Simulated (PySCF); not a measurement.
Gas-phase reaction: 6 InF + O2 ⇌ 2 In2O + 2 InF3

Computed with PySCF and rigid-rotor harmonic-oscillator thermochemistry at 1 bar. † marks an energy on the PBE0/def2-TZVP geometry and frequencies. CCSD(T) freezes the core. Open shells (unrestricted): O2 (multiplicity 3); the rest are closed-shell singlets. In: scalar-relativistic def2 core potential, no spin-orbit coupling. CCSD(T) isn't extrapolated to the basis-set limit.

```csv
level,"ΔH°(298 K), kJ"
BLYP/def2-TZVP†,[?]
CCSD(T)/def2-SVP†,-265
HF/def2-TZVP†,-143
PBE0/def2-QZVP†,[?]
ωB97M-V/def2-TZVP†,-236
```

### Question
Complete the blanks.

### Answer

- BLYP/def2-TZVP†, ΔH°(298 K), kJ: -112
- PBE0/def2-QZVP†, ΔH°(298 K), kJ: -196
